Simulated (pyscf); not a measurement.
Single points on ωB97X-D3(BJ)/def2-SVP structures (PySCF, gas phase). Correlated levels are frozen-core, on RHF or UHF. ΔMP2 is the change of the MP2 total energy from the triple- to the quadruple-zeta basis.

### Question
H₃C–CH⁺–Br (SMILES C[CH+]Br) → H₂C=CH–BrH⁺ (SMILES C=C[BrH+])
Surface: singlet. Broken: C–H. Formed: Br–H. Give ΔE‡ and ΔE from CCSD(T)/def2-TZVPP + ΔMP2(QZVPP), relative to the reactant's lowest minimum found.

### Answer
ΔE‡ = 39.8 kcal/mol, ΔE = +16.6 kcal/mol. Zero-point energy shifts the barrier by -3.4 kcal/mol. It is a hydrogen shift, with an imaginary mode of 1074i cm⁻¹. H₂C=CH–BrH⁺ lies 20.4 kcal/mol over its isomer cyclic C₂H₄Br+ (SMILES C1C[Br+]1) (electronic energy, ωB97M-D3(BJ)). One saddle was located; it need not be the lowest between these sides. The CCSD(T) − MP2 part came from the unnamed code, without density fitting, on the same reference. The frozen core leaves the outer d or s,p core shells of the metals and heavy elements correlated in the MP2 and CC values, and def2-TZVPP describes them poorly, which can shift differences by a few kcal/mol. Elements up to Kr have no core potential and no relativistic terms here.
